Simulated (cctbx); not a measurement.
# Lattice, Laue class and space group of a new crystal

Cell: a = 10.8250 Å, b = 4.1640 Å, c = 10.1740 Å, α = 90.00°, β = 119.52°, γ = 90.00°. Expected content of the cell: Tb8 Ga4 Si8.

The data are simulated with cctbx, not measured: Mo Kα, λ = 0.71073 Å, to d = 0.75 Å, 70 % of the full sphere, strongest reflection 20000 counts, noise from counting, a 2 % proportional error and a noise floor of 8 counts (s.d.); no absorption, some extinction.

Tests on the unmerged data give:

```text
2816 reflections to d = 0.750 A
centring   violations  <I/sigma> of those
    A        630 of  1382     10.8
    B        630 of  1455     10.3
    C          0 of  1379      0.0
    I        623 of  1424     10.6
    R        814 of  1877     10.4
    F        630 of  2108      7.1
Laue class    unique    Rint  (classes that these axes allow; Friedel mates merged)
C 1 2/m 1         550   0.020
space group    extra absences  I>4sigma  <I/sigma>
C 1 2 1                 0          0         -  acentric
C 1 m 1                 0          0         -  acentric
C 1 2/m 1               0          0         -  centric
Wilson B = 0.78 A^2   <|E^2-1|> = 0.876 (0.968 centric, 0.736 acentric)   E^2>4: 0.9 %
shell (A)         n   <I/sigma>
 8.85 - 1.50     75     36.6
 1.50 - 1.19     74     33.8
 1.19 - 1.04     66     30.4
 1.04 - 0.94     72     29.7
 0.94 - 0.88     67     28.6
 0.88 - 0.83     55     28.6
 0.83 - 0.78     78     26.1
 0.78 - 0.75     63     22.0
```

**Question.** What are the lattice type, the Laue class and the likely space group?

The reflections that C centring forbids are absent (⟨I/σ⟩ near 0), so the lattice is C.

Only C 1 2/m 1 fits these axes (Rint 0.020); a search for a hidden higher lattice was not made.

3 settings pass the absence test. No glide or screw absences show, which leaves C 1 2 1, C 1 m 1 and C 1 2/m 1.

⟨|E²−1|⟩ = 0.876 lies between the two ideal values. The Wilson B of 0.78 Å² means U ≈ 0.0099 Å².

The true group is C2/m (no. 12), Laue class 2/m, centrosymmetric. The tables only narrow the choice to the tied entries; cell content, site symmetry and trial solutions must settle it.

The model was made for the exercise: a known structure type with other elements put in, its volume estimated, not relaxed; displacement parameters are assumed.

Run time: 0.2 s on 1 thread of Arm Neoverse V2, shared host (cctbx, space-group search, Tb2GaSi2).

[Logs are printed without paths, hosts, clocks, repeated set-up lines and the standing remarks that a program may print on its own settings, such as how far it seeks lower states.]
